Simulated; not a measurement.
**Li2FePCO7: paramagnetic NMR shifts**

How far does Fe shift the 7Li, 31P and 13C resonances of Li2FePCO7 at 320 K?

Main program and level: unnamed code; DFT, PBEsol+U, plane-wave PAW, default files (PAW set soft_2), collinear spin, scalar-relativistic.

## Step 1: Set-up

The cell holds 24 atoms: 2 Fe, 2 P, 14 O, 2 C and 4 Li. Cell: a = 5.064 Å, b = 6.426 Å, c = 8.506 Å, α = 96.3°, β = 96.0°, γ = 92.9°.

The cell is a computed entry of the Materials Project; it need not be the form that is stable at ambient conditions. The atoms were relaxed beforehand at this level of theory at fixed cell, with all moments parallel.

## Step 2: All moments parallel

With all Fe moments parallel, the spin density at each nucleus is that of the fully magnetised paramagnet. A Hubbard U holds the open shell closer to the ion than the plain functional does, which changes how much spin reaches the ligands.

input.yaml

```yaml
crystal:
  lattice:
    - [5.063679, 0.0, 0.0]
    - [-0.319522, 6.417889, 0.0]
    - [-0.885097, -0.975022, 8.403021]
  atoms:
    - { symbol: Fe, position: [0.837142047, 0.3594938596, 0.6375924673], spin: 5.0 }
    - { symbol: Fe, position: [0.219488244, 0.8462230882, 0.317301499], spin: 5.0 }
    - { symbol: P, position: [0.7628537084, 0.8490014764, 0.5493963343] }
    - { symbol: P, position: [0.2953484537, 0.3542395573, 0.4004676974] }
    - { symbol: O, position: [0.9305894078, 0.0454764985, 0.6333552847] }
    - { symbol: O, position: [0.9235901815, 0.4346410725, 0.8778159171] }
    - { symbol: O, position: [0.870722153, 0.774898014, 0.3889576646] }
    - { symbol: O, position: [0.7798551068, 0.6748986677, 0.6600741224] }
    - { symbol: O, position: [0.6658742605, 0.3299481063, 0.0585698404] }
    - { symbol: O, position: [0.597822686, 0.3119586819, 0.4297913245] }
    - { symbol: O, position: [0.510698603, 0.8651867831, 0.1626370281] }
    - { symbol: O, position: [0.5541070999, 0.2527224462, 0.7918543713] }
    - { symbol: O, position: [0.4660569913, 0.9005057327, 0.515384734] }
    - { symbol: O, position: [0.4129855468, 0.8429311266, 0.8981126517] }
    - { symbol: O, position: [0.2821742123, 0.5347574715, 0.2925667177] }
    - { symbol: O, position: [0.1423846281, 0.1523910667, 0.3102845933] }
    - { symbol: O, position: [0.1770111838, 0.4145614938, 0.5565967554] }
    - { symbol: O, position: [0.0908167211, 0.8369470251, 0.064422712] }
    - { symbol: C, position: [0.7105908755, 0.3355761946, 0.9149939945] }
    - { symbol: C, position: [0.3358554339, 0.849026492, 0.0337903044] }
    - { symbol: Li, position: [0.7563540561, 0.1395928754, 0.2196162554] }
    - { symbol: Li, position: [0.8063274901, 0.7459780009, 0.8882458934] }
    - { symbol: Li, position: [0.6431663707, 0.5738654335, 0.2205496453] }
    - { symbol: Li, position: [0.3094725386, 0.0137408356, 0.7227871918] }
magnetization:
  spin_polarized: true
kpoints:
  mp_grid: { grid: [5, 4, 3] }
scf:
  lower_state_search: "off"
  occupations: { method: fermi_dirac, width: 0.02 }
hamiltonian:
  xc: pbesol
  hubbard: [{ species: Fe, l: d, u_eff: 4 }]
output:
  efg:
    contact_densities: true
    quadrupole_moments_barn: { O: -0.02558, Li: -0.0401 }
  forces: false
  write_density: true
  write_potential: true
  elf: true
  volumetric_format: npy
```

On the command line:

```bash
> dft run input.yaml --threads 4 --pin off --max-ram 16384MiB --backend cpu --events-out ev --progress --plain --runs-dir out
```

Numbers of over 12 decimals in the logs are rounded to 6 here.

What it wrote:

```text
[a pick of lines, long numbers rounded; other set-up, energy and force rows are left out]
Functional definition: PBEsol
Crystal: 24 atoms, lattice volume = 273.082 Å³
Basis set: ecut = 420 eV, 5341 PW (Γ)
Symmetry: 1 space group operations
Magnetic group: BNS 1.1 (UNI 1), of the structure as read, at distance tolerance 6.5e-5 Å
k-points: 31 of 60 (time reversal used)
Functional: x = pbesol(κ = 0.804, μ = 0.123457), c = pbesol(β = 0.046)
SCF iter   1: F=—  HF=-19567.356340 eV  |F-HF|=—  |Δ(HF+E_count)|=         —  Δρ=3.21e-1 (↑7.56e-2 ↓3.21e-1)  dr2=5.16e2  dr2_m=5.23e1  M=1.734 μB ∫|m|=2.250 μB  β_m=0.30  ethr=3.10e-3  ⟨swp⟩=7.1  Hψ=29244  notcnv=0  defer=88
preconditioner: auto → Kerker (q_TF=auto, 2.458 Å⁻¹)  [metal: Δε(μ)=0.004 eV  Ē_g=16.001 eV  σ=0.020 eV  W_gap=0.05  n_scr=68 (ndim 8)  ℏωp=24.8 eV  f_vac=0.052  D(μ)=13.52/eV (n_scr^D=122)]
SCF iter   2: F=—  HF=-19553.148178 eV  |F-HF|=—  |Δ(HF+E_count)|=    1.42e1  Δρ=1.05e-1 (↑6.58e-2 ↓1.05e-1)  dr2=4.95e1  dr2_m=3.05e0  M=10.000 μB ∫|m|=10.007 μB  β_m=1.00  ethr=3.10e-3  ⟨swp⟩=4.5  Hψ=17880  notcnv=0  defer=1276
preconditioner: auto → Resta (q_TF=auto, 2.458 Å⁻¹)  ε∞=3.4  [insulator: Δε(μ)=2.479 eV  Ē_g=16.181 eV  σ=0.020 eV  W_gap=1.00  n_scr=68 (ndim 8)  ℏωp=24.8 eV  f_vac=0.040  D(μ)=0.00/eV (n_scr^D=0)  ε∞_Penn≈3.4]
SCF iter   3: F=—  HF=-19542.839180 eV  |F-HF|=—  |Δ(HF+E_count)|=    1.03e1  Δρ=4.83e-2 (↑4.12e-2 ↓4.83e-2)  dr2=1.65e1  dr2_m=7.75e-2  M=10.000 μB ∫|m|=10.009 μB  β_m=1.00  ethr=3.10e-3  ⟨swp⟩=3.6  Hψ=13110  notcnv=0  defer=1275
SCF iter   4: F=—  HF=-19540.711335 eV  |F-HF|=—  |Δ(HF+E_count)|=    2.13e0  Δρ=1.66e-2 (↑1.41e-2 ↓1.66e-2)  dr2=1.53e0  dr2_m=1.15e-1  M=10.000 μB ∫|m|=10.006 μB  β_m=0.30  ethr=3.10e-3  ⟨swp⟩=3.5  Hψ=13431  notcnv=0  defer=1344
SCF iter   5: F=—  HF=-19541.112763 eV  |F-HF|=—  |Δ(HF+E_count)|=   4.01e-1  Δρ=1.04e-2 (↑1.03e-2 ↓1.04e-2)  dr2=8.55e-1  dr2_m=2.98e-2  M=10.000 μB ∫|m|=10.010 μB  β_m=0.62  ethr=1.05e-3  ⟨swp⟩=2.0  Hψ=6531  notcnv=0  defer=1343
SCF iter   6: F=—  HF=-19541.707312 eV  |F-HF|=—  |Δ(HF+E_count)|=   5.95e-1  Δρ=1.21e-2 (↑5.47e-3 ↓1.21e-2)  dr2=5.82e-1  dr2_m=5.76e-2  M=10.000 μB ∫|m|=10.014 μB  β_m=0.57  ethr=5.86e-4  ⟨swp⟩=3.1  Hψ=11285  notcnv=0  defer=1343
SCF iter   7: F=—  HF=-19541.667728 eV  |F-HF|=—  |Δ(HF+E_count)|=   3.96e-2  Δρ=1.69e-3 (↑1.53e-3 ↓1.69e-3)  dr2=2.77e-2  dr2_m=1.16e-3  M=10.000 μB ∫|m|=10.024 μB  β_m=0.62  ethr=3.99e-4  ⟨swp⟩=2.8  Hψ=11217  notcnv=0  defer=1343
SCF iter   8: F=—  HF=-19541.676708 eV  |F-HF|=—  |Δ(HF+E_count)|=   8.98e-3  Δρ=1.64e-3 (↑7.74e-4 ↓1.64e-3)  dr2=1.51e-2  dr2_m=9.25e-4  M=10.000 μB ∫|m|=10.028 μB  β_m=0.63  ethr=1.90e-5  ⟨swp⟩=3.1  Hψ=9556  notcnv=0  defer=1343
SCF iter   9: F=—  HF=-19541.680420 eV  |F-HF|=—  |Δ(HF+E_count)|=   3.71e-3  Δρ=7.20e-4 (↑3.52e-4 ↓7.20e-4)  dr2=3.58e-3  dr2_m=1.79e-4  M=10.000 μB ∫|m|=10.031 μB  β_m=0.65  ethr=1.04e-5  ⟨swp⟩=2.4  Hψ=8542  notcnv=0  defer=1343
SCF iter  10: F=—  HF=-19541.681823 eV  |F-HF|=—  |Δ(HF+E_count)|=   1.40e-3  Δρ=3.79e-4 (↑2.35e-4 ↓3.79e-4)  dr2=1.05e-3  dr2_m=3.23e-5  M=10.000 μB ∫|m|=10.032 μB  β_m=0.62  ethr=2.45e-6  ⟨swp⟩=2.1  Hψ=9851  notcnv=0  defer=1343
SCF iter  11: F=—  HF=-19541.682204 eV  |F-HF|=—  |Δ(HF+E_count)|=   3.82e-4  Δρ=1.00e-4 (↑7.16e-5 ↓1.00e-4)  dr2=7.51e-5  dr2_m=4.32e-6  M=10.000 μB ∫|m|=10.033 μB  β_m=0.68  ethr=7.17e-7  ⟨swp⟩=2.1  Hψ=9208  notcnv=0  defer=1343
SCF iter  12: F=—  HF=-19541.682249 eV  |F-HF|=—  |Δ(HF+E_count)|=   4.44e-5  Δρ=1.02e-4 (↑4.28e-5 ↓1.02e-4)  dr2=4.62e-5  dr2_m=4.78e-6  M=10.000 μB ∫|m|=10.033 μB  β_m=0.77  ethr=5.14e-8  ⟨swp⟩=2.1  Hψ=9678  notcnv=0  defer=1343
SCF iter  13: F=—  HF=-19541.682274 eV  |F-HF|=—  |Δ(HF+E_count)|=   2.56e-5  Δρ=5.12e-5 (↑2.76e-5 ↓5.12e-5)  dr2=1.29e-5  dr2_m=1.04e-6  M=10.000 μB ∫|m|=10.033 μB  β_m=0.77  ethr=3.17e-8  ⟨swp⟩=2.0  Hψ=8486  notcnv=0  defer=1343
SCF iter  14: F=—  HF=-19541.682279 eV  |F-HF|=—  |Δ(HF+E_count)|=   4.70e-6  Δρ=1.45e-5 (↑7.98e-6 ↓1.45e-5)  dr2=1.07e-6  dr2_m=5.89e-8  M=10.000 μB ∫|m|=10.032 μB  β_m=0.77  ethr=8.81e-9  ⟨swp⟩=2.1  Hψ=8836  notcnv=0  defer=1343
SCF iter  15: F=—  HF=-19541.682279 eV  |F-HF|=—  |Δ(HF+E_count)|=   1.68e-7  Δρ=4.13e-6 (↑3.82e-6 ↓4.13e-6)  dr2=1.39e-7  dr2_m=4.90e-9  M=10.000 μB ∫|m|=10.032 μB  β_m=0.84  ethr=7.33e-10  ⟨swp⟩=2.4  Hψ=8044  notcnv=0  defer=1343
SCF iter  16: F=-19541.682279 eV  HF=-19541.682279 eV  |F-HF|=1.42e-8  |Δ(HF+E_count)|=   9.89e-8  Δρ=2.92e-6 (↑2.22e-6 ↓2.92e-6)  dr2=6.29e-8  dr2_m=1.30e-9  M=10.000 μB ∫|m|=10.032 μB  ethr=6.85e-11  ⟨swp⟩=17.0  Hψ=35944  notcnv=0
SCF 1 converged in 16 iterations: F = -19541.682279 eV  dr2 = 6.29e-8
SCF converged after 16 iterations
Magnetization: 10.0000 μB (78.0000 up, 68.0000 down)
Absolute magnetization: 10.0325 μB (∫|ρ↑−ρ↓|, with the PAW one-centre terms)
[...]
atom   6  O  V_zz =    +9.693308   η = 0.3931   by run symmetry: allowed   C_q = -5.9955 MHz
            electrostatic potential = -618.694265 V   contact ρ = 2144.185177 e/Å³   contact ρ_s (e/Å³): all electrons +0.336397, valence +0.566644
  atom   7  O  V_zz =    +9.239343   η = 0.4788   by run symmetry: allowed   C_q = -5.7147 MHz
            electrostatic potential = -618.408871 V   contact ρ = 2142.246877 e/Å³   contact ρ_s (e/Å³): all electrons +0.628884, valence +0.772292
  atom   8  O  V_zz =    +9.284805   η = 0.3612   by run symmetry: allowed   C_q = -5.7429 MHz
            electrostatic potential = -618.793293 V   contact ρ = 2142.300298 e/Å³   contact ρ_s (e/Å³): all electrons +0.751099, valence +0.879401
  atom   9  O  V_zz =   -12.071214   η = 0.9423   by run symmetry: allowed   C_q = +7.4663 MHz
            electrostatic potential = -618.807120 V   contact ρ = 2141.982917 e/Å³   contact ρ_s (e/Å³): all electrons +0.020028, valence +0.067110
  atom  10  O  V_zz =    +8.835110   η = 0.6277   by run symmetry: allowed   C_q = -5.4647 MHz
            electrostatic potential = -618.561528 V   contact ρ = 2142.610613 e/Å³   contact ρ_s (e/Å³): all electrons +0.606560, valence +0.753649
  atom  11  O  V_zz =   +10.193487   η = 0.2191   by run symmetry: allowed   C_q = -6.3049 MHz
            electrostatic potential = -618.180469 V   contact ρ = 2143.349823 e/Å³   contact ρ_s (e/Å³): all electrons +0.367380, valence +0.543578
  atom  12  O  V_zz =   +10.203629   η = 0.3196   by run symmetry: allowed   C_q = -6.3112 MHz
            electrostatic potential = -618.690747 V   contact ρ = 2143.366276 e/Å³   contact ρ_s (e/Å³): all electrons +0.336598, valence +0.501797
  atom  13  O  V_zz =    +9.320682   η = 0.5680   by run symmetry: allowed   C_q = -5.7650 MHz
            electrostatic potential = -618.453397 V   contact ρ = 2142.390759 e/Å³   contact ρ_s (e/Å³): all electrons +0.697267, valence +0.872865
  atom  14  O  V_zz =   -10.752746   η = 0.9213   by run symmetry: allowed   C_q = +6.6508 MHz
            electrostatic potential = -618.664420 V   contact ρ = 2142.743959 e/Å³   contact ρ_s (e/Å³): all electrons +0.018371, valence +0.059944
  atom  15  O  V_zz =    +9.710925   η = 0.1377   by run symmetry: allowed   C_q = -6.0064 MHz
            electrostatic potential = -618.757621 V   contact ρ = 2142.397270 e/Å³   contact ρ_s (e/Å³): all electrons +0.744487, valence +0.894675
  atom  16  O  V_zz =    +9.293305   η = 0.4840   by run symmetry: allowed   C_q = -5.7481 MHz
            electrostatic potential = -618.651794 V   contact ρ = 2142.389013 e/Å³   contact ρ_s (e/Å³): all electrons +0.658779, valence +0.809038
  atom  17  O  V_zz =    +9.510870   η = 0.2880   by run symmetry: allowed   C_q = -5.8827 MHz
            electrostatic potential = -618.944784 V   contact ρ = 2142.754555 e/Å³   contact ρ_s (e/Å³): all electrons +0.714147, valence +0.885922
  atom  18  O  V_zz =   +10.332856   η = 0.2792   by run symmetry: allowed   C_q = -6.3911 MHz
            electrostatic potential = -618.323725 V   contact ρ = 2143.291467 e/Å³   contact ρ_s (e/Å³): all electrons +0.362449, valence +0.510184
  atom  19  C  V_zz =    +2.481558   η = 0.1107   by run symmetry: allowed
            electrostatic potential = -407.913751 V   contact ρ = 860.078603 e/Å³   contact ρ_s (e/Å³): all electrons -0.015736, valence -0.017639
  atom  20  C  V_zz =    +2.355336   η = 0.4153   by run symmetry: allowed
            electrostatic potential = -407.674421 V   contact ρ = 860.109172 e/Å³   contact ρ_s (e/Å³): all electrons -0.010520, valence -0.012770
  atom  21  Li V_zz =    +0.119939   η = 0.8574   by run symmetry: allowed   C_q = -0.1163 MHz
            electrostatic potential = -166.652213 V   contact ρ = 92.895707 e/Å³   contact ρ_s (e/Å³): all electrons +0.004975, valence +0.004895
  atom  22  Li V_zz =    +0.251991   η = 0.6455   by run symmetry: allowed   C_q = -0.2443 MHz
            electrostatic potential = -166.918182 V   contact ρ = 92.951367 e/Å³   contact ρ_s (e/Å³): all electrons +0.011358, valence +0.011291
  atom  23  Li V_zz =    +0.160013   η = 0.9596   by run symmetry: allowed   C_q = -0.1552 MHz
            electrostatic potential = -166.777226 V   contact ρ = 92.936584 e/Å³   contact ρ_s (e/Å³): all electrons +0.004522, valence +0.004488
  atom  24  Li V_zz =    -0.106521   η = 0.9533   by run symmetry: allowed   C_q = +0.1033 MHz
            electrostatic potential = -167.255174 V   contact ρ = 92.965787 e/Å³   contact ρ_s (e/Å³): all electrons +0.008736, valence +0.008694
--- Band table (eV; the first three rows and the last of 62) ---
  k-point 0 ↑: bands = ["-87.4887", "-87.2217", "-53.6268", "-53.5570", "-53.5389", "-53.4343", "-53.2719", "-53.2127", "-39.2172", "-39.1397", "-39.0081", "-38.6876", "-18.3285", "-18.0269", "-17.1298", "-16.7911", "-15.3660", "-15.0795", "-14.9723", "-14.6826", "-14.6328", "-14.5923", "-14.4228", "-14.3669", "-14.3147", "-14.3060", "-5.2883", "-5.2164", "-4.3713", "-4.0807", "-4.0204", "-3.8305", "-3.7137", "-3.578 [...]
  k-point 1 ↑: bands = ["-87.4887", "-87.2217", "-53.6268", "-53.5570", "-53.5389", "-53.4343", "-53.2719", "-53.2127", "-39.2172", "-39.1397", "-39.0081", "-38.6876", "-18.3274", "-18.0274", "-17.1328", "-16.7909", "-15.3605", "-15.0728", "-14.9771", "-14.6840", "-14.6339", "-14.5937", "-14.4253", "-14.3669", "-14.3154", "-14.3042", "-5.2896", "-5.2201", "-4.3541", "-4.0768", "-4.0293", "-3.8594", "-3.7053", "-3.566 [...]
  k-point 2 ↑: bands = ["-87.4887", "-87.2217", "-53.6268", "-53.5570", "-53.5389", "-53.4343", "-53.2719", "-53.2127", "-39.2172", "-39.1398", "-39.0081", "-38.6876", "-18.3259", "-18.0283", "-17.0946", "-16.8082", "-15.3681", "-15.0796", "-14.9759", "-14.6820", "-14.6307", "-14.5875", "-14.4468", "-14.4070", "-14.3287", "-14.2784", "-5.1650", "-5.0205", "-4.3524", "-4.0465", "-4.0052", "-3.8420", "-3.7602", "-3.566 [...]
  k-point 30 ↓: bands = ["-82.5232", "-82.2652", "-48.7531", "-48.7132", "-48.6888", "-48.5178", "-48.4381", "-48.4185", "-39.2157", "-39.1388", "-39.0055", "-38.6853", "-18.2099", "-17.9002", "-16.8806", "-16.6395", "-15.2816", "-14.9884", "-14.8398", "-14.5764", "-14.4488", "-14.4235", "-14.3274", "-14.2041", "-14.1251", "-14.0773", "-4.5637", "-4.3004", "-3.9659", "-3.7383", "-2.8385", "-2.6548", "-2.4131", "-2.38 [...]
Occupation matrices written to <dir>
[key lines of the parts left out:]
Free energy (F): -19541.682279 eV
Fermi energy:    4.658102 eV
```

Run time: 68 s. Hardware: 4 threads of Intel Xeon Platinum 8375C at 2.90GHz (Ice Lake), shared host; peak memory 1.9 GiB; 4.3 min of CPU time.

The cell holds 10.00 μB on 2 Fe, so S = 2.50. The contact field is B = (2μ₀/3) μB ρ_s, 7.769 T for 1 e/Å³, and A_iso = γB/(2πS) sums over all ions. The valence part leaves out the polarisation of the shells that the files keep in the core (H has none; for Li and Na most or all inner electrons count as valence):

| site | atom | atoms in cell | links to Fe | field (T) | valence part (T) | A_iso (MHz) |
| --- | --- | --- | --- | --- | --- | --- |
| Li(1) | 21 | 1 | 3 Fe through links of 104 to 112° (2) and 118° (1) | 0.0387 | 0.0380 | 0.256 |
| Li(2) | 22 | 1 | 2 Fe through links of 97 to 103° (2) and 147° (1) | 0.0882 | 0.0877 | 0.584 |
| Li(3) | 23 | 1 | 2 Fe through links of 90 to 94° (2) and 111° (1) | 0.0351 | 0.0349 | 0.233 |
| Li(4) | 24 | 1 | 3 Fe through links of 113 to 121° (3) | 0.0679 | 0.0675 | 0.449 |
| P(1) | 3 | 1 | 4 Fe through links of 128 to 137° (4) | 2.78 | 2.74 | 19.2 |
| P(2) | 4 | 1 | 4 Fe through links of 128 to 136° (3) and 137° (1) | 3.26 | 3.21 | 22.5 |
| C(1) | 19 | 1 | 1 Fe through links of 90 to 95° (2) | -0.122 | -0.137 | -0.524 |
| C(2) | 20 | 1 | 1 Fe through links of 91 to 94° (2) | -0.0817 | -0.0992 | -0.350 |
| O(1) | 5 | 1 | bonded to 1 Fe at 2.09 Å | 4.86 | 5.77 | -11.2 |
| O(2) | 6 | 1 | bonded to 1 Fe at 2.04 Å | 2.61 | 4.40 | -6.04 |
| O(3) | 7 | 1 | bonded to 1 Fe at 1.98 Å | 4.89 | 6.00 | -11.3 |
| O(4) | 8 | 1 | bonded to 1 Fe at 2.05 Å | 5.84 | 6.83 | -13.5 |
| O(5) | 9 | 1 | no Fe within 3.2 Å | 0.156 | 0.521 | -0.359 |
| O(6) | 10 | 1 | bonded to 1 Fe at 2.02 Å | 4.71 | 5.86 | -10.9 |
| O(7) | 11 | 1 | bonded to 1 Fe at 2.08 Å | 2.85 | 4.22 | -6.59 |
| O(8) | 12 | 1 | bonded to 1 Fe at 2.18 Å | 2.62 | 3.90 | -6.04 |
| O(9) | 13 | 1 | bonded to 1 Fe at 1.98 Å | 5.42 | 6.78 | -12.5 |
| O(10) | 14 | 1 | no Fe within 3.2 Å | 0.143 | 0.466 | -0.330 |
| O(11) | 15 | 1 | bonded to 1 Fe at 2.03 Å | 5.78 | 6.95 | -13.4 |
| O(12) | 16 | 1 | bonded to 1 Fe at 2.03 Å | 5.12 | 6.29 | -11.8 |
| O(13) | 17 | 1 | bonded to 1 Fe at 1.95 Å | 5.55 | 6.88 | -12.8 |
| O(14) | 18 | 1 | bonded to 1 Fe at 2.18 Å | 2.82 | 3.96 | -6.50 |

Spin density in the ac plane at fractional y = 0.837, with atoms of Fe and P and O and C within 0.2 Å of it.

Ten even steps from '_' (0.0 e/Å³) to '@' (8.3 e/Å³), each cell a mean:
```
____________________________
____________________________
____________________________
____________________________
____________________________
____________________________
____________________________
____________________________
____________________________
____________________________
____________________________
____________________________
____________________________
____________________________
____::==::__________________
__..**@@--__________________
____::==..__________________
____________________________
____________________________
____________________________
____________________________
____________________________
____________________________
```
Columns run along a (5.1 Å), rows up along c (8.5 Å). Atoms in or near the plane, at fractional coordinates: Fe at (0.22, 0.32), P at (0.76, 0.55), O at (0.51, 0.16), O at (0.41, 0.90), O at (0.09, 0.06), C at (0.34, 0.03).

[end of part 1 of 2]

[Logs are printed without paths, hosts, clocks, repeated set-up lines and the standing remarks that a program may print on its own settings, such as how far it seeks lower states.]

[Hosts, paths, dates, database ids (printed as entryN), source tags and the programs' standing remarks are cut or masked in the printed files.]
